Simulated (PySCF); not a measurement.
Gas-phase reaction: CdF2 ⇌ Cd + F2

Method: PySCF energies plus ideal-gas RRHO corrections (1 bar). † marks an energy on the PBE0/def2-TZVP geometry and frequencies; other levels use their own. MP2 freezes the core. All species are closed-shell singlets. Cd: scalar-relativistic def2 core potential, no spin-orbit coupling. MP2 isn't extrapolated to the basis-set limit.

PBE/def2-SVP gives ΔH°(298 K) = 457 kJ.

Question: What do ωB97M-V/def2-TZVP†, ωB97X-V/def2-TZVP†, MP2/def2-SVP† give?

Answer: ωB97M-V/def2-TZVP†: 506 kJ; ωB97X-V/def2-TZVP†: 518 kJ; MP2/def2-SVP†: 508 kJ. For scale, ΔH°(298 K) is 457 kJ at this level, 506 kJ at ωB97M-V/def2-TZVP†, and runs from 449 to 531 kJ over the 17 levels computed († marks an energy on the PBE0/def2-TZVP geometry).
